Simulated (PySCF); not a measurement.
PySCF input:

```python
from pyscf import gto, scf, dft

mol = gto.M(
    atom='''
    C     1.77266107   -0.37781212   -0.49450895
    C     0.75415030    0.13518868    0.14209872
    C    -0.63467885    0.52320556   -0.14689305
    O    -1.59865302   -0.16560758    0.63956197
    H     1.70582914   -0.64171866   -1.55330630
    H     2.72839307   -0.56327827   -0.01555826
    H    -0.82259592    0.36711080   -1.22491929
    H    -0.78728566    1.58516023    0.05564792
    H    -1.38791152   -1.10590630    0.61745988
    ''',
    basis='def2-tzvpd',
    charge=0,
    spin=1,
    verbose=4,
)

mf = scf.UHF(mol).density_fit(auxbasis='def2-universal-jkfit')
mf.conv_tol = 1e-9
mf.max_cycle = 100
mf.max_memory = 1500
mf.kernel()
if not mf.converged:
    mf = mf.newton()
    mf.kernel(mf.make_rdm1())
for _ in range(2):
    mo, _, stable, _ = mf.stability(return_status=True)
    if stable:
        break
    mf.kernel(mf.make_rdm1(mo, mf.mo_occ))
mf.analyze()
```

### Question
Which total energy does the run end on?

### Answer
-191.36121 Eh (HF/def2-TZVPD).

It need not be the lowest isomer of its formula.

The determinant is spin-contaminated: <S^2> is 0.92 against 0.75 for a pure state.
